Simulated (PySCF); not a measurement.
Gas-phase reaction: 4 HCO + C2H4 = 4 CO + 2 CH4

Energies from PySCF (xtb for GFN2), thermal terms from the rigid-rotor harmonic-oscillator model, ideal gas at 1 bar. Table values come from the NASA 1993 polynomials. † marks an energy on the PBE0/def2-TZVP geometry and frequencies; other levels use their own. CCSD(T) freezes the core. 6-31G* has spherical d functions here. Open shells (unrestricted): HCO (multiplicity 2); the rest are closed-shell singlets. GFN2 has no spin-polarisation term. B3LYP is the form with VWN-RPA correlation. CCSD(T) isn't extrapolated to the basis-set limit; its ΔH°(298 K) is -831.9 kJ in def2-SVP and -823.2 kJ in def2-TZVPP. The harmonic model lacks anharmonicity and excited electronic states, which grow with temperature; levels with a mode under 35 cm⁻¹ are left out. The table's entry may be an old estimate for HCO (not checked at source).

log10 K (1 bar standard state):

| T (K) | table | B3LYP/6-31G* | BLYP/def2-TZVP† | CCSD(T)/def2-SVP† | GFN2-xTB |
|---|---|---|---|---|---|
| 800 | 55.4 | 49.9 | 48.3 | 56.8 | 32.7 |
| 1000 | 44.8 | 40.4 | 39.1 | 45.9 | 26.6 |
| 1600 | 28.8 | 26.0 | 25.2 | 29.5 | 17.4 |
| 1800 | 25.8 | 23.3 | 22.7 | 26.4 | 15.6 |
| 2500 | 19.2 | 17.3 | 16.9 | 19.6 | 11.8 |
Ten kJ in ΔG° is worth 0.65 decades in K at 800 K and 0.21 at 2500 K.
